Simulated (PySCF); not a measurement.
Gas-phase reaction: 2 GaI3 + 3 F2 → 2 GaF3 + 3 I2

Energies from PySCF (xtb for GFN2), thermal terms from the rigid-rotor harmonic-oscillator model, ideal gas at 1 bar. † marks an energy on the PBE0/def2-TZVP geometry and frequencies; other levels use their own. All species are closed-shell singlets. I: scalar-relativistic def2 core potential, no spin-orbit coupling. Ga: all electrons, no relativistic terms.

M06-2X/def2-TZVP† gives ΔH°(298 K) = -1343 kJ.

Problem. What do GFN2-xTB, ωB97X-V/def2-TZVP†, HF/def2-TZVP† give?

Solution. GFN2-xTB: -1088 kJ; ωB97X-V/def2-TZVP†: -1289 kJ; HF/def2-TZVP†: -1429 kJ. For scale, ΔH°(298 K) is -1343 kJ at this level, -1285 kJ at ωB97M-V/def2-TZVP†, and runs from -1429 to -1088 kJ over the 18 levels computed.
